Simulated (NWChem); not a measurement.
System: CH4Cl2OSi; SMILES C[Si](O)(Cl)Cl

```xyz
9

C      1.5755     0.0007     1.3314
Si     0.3534     0.0000    -0.0485
O      1.1671    -0.0003    -1.4787
Cl    -0.8789     1.6549     0.0577
Cl    -0.8786    -1.6550     0.0582
H      2.2116    -0.8950     1.2717
H      1.0609     0.0046     2.3030
H      2.2155     0.8934     1.2668
H      0.6521    -0.0030    -2.2917
```
Atoms are numbered in this order, from 1.

Results from NWChem. Pople sets run with spherical d functions. Structure relaxed at the PBE0/def2-SVP level. Total energies compare along this basis series because the functional is fixed.

| level | basis functions | energy (Ha) | highest occupied level (eV) | orbital gap (eV) | dipole (D) |
|---|---|---|---|---|---|
| Hartree-Fock/STO-3G | 41 | -1308.4975 | -10.62 | 18.44 | 2.43 |
| Hartree-Fock/3-21G | 65 | -1316.5775 | -12.73 | 16.84 | 1.96 |
| Hartree-Fock/6-31G* | 90 | -1323.1045 | -12.43 | 16.99 | 1.34 |
| Hartree-Fock/6-31+G* | 110 | -1323.1093 | -12.47 | [?] | [?] |
| Hartree-Fock/6-311G** | 138 | -1323.2181 | -12.51 | 16.10 | 1.32 |
| Hartree-Fock/6-311++G** | 162 | -1323.2242 | -12.47 | 13.54 | 1.12 |

**Question.** What belongs in the gaps?

**Answer.** 
- Hartree-Fock/6-31+G*, orbital gap (eV): 13.81
- Hartree-Fock/6-31+G*, dipole (D): 1.17
